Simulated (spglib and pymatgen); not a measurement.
## Cu3SbSe4 in I-42m

Space group I-42m (No. 121); a = 5.664 Å, b = 5.664 Å, c = 11.258 Å, α = 90.00°, β = 90.00°, γ = 90.00°

| atom | site | symmetry | x | y | z |
|---|---|---|---|---|---|
| Cu | 4d | -4.. | 0.0000 | 0.5000 | 0.2500 |
| Cu | 2b | -42m | 0.0000 | 0.0000 | 0.5000 |
| Sb | 2a | -42m | 0.0000 | 0.0000 | 0.0000 |
| Se | 8i | ..m | 0.2343 | 0.2343 | 0.3663 |

### Question
Decompose the zone-centre vibrations into irreducible representations and say which are IR or Raman active.

### Answer
Point group -42m, 8 atoms in the primitive cell, 24 modes. Γ = 2A1 + A2 + 2B1 + 5B2 + 7E. Acoustic: B2 + E. IR active: 4B2 + 6E. Raman active: 2A1 + 2B1 + 4B2 + 6E. Silent: A2. (Labels as in phonopy's character tables, standard setting.)

Structure: Materials Project mp-9814, relaxed with DFT. By spglib and pymatgen, symprec 0.01 Å.
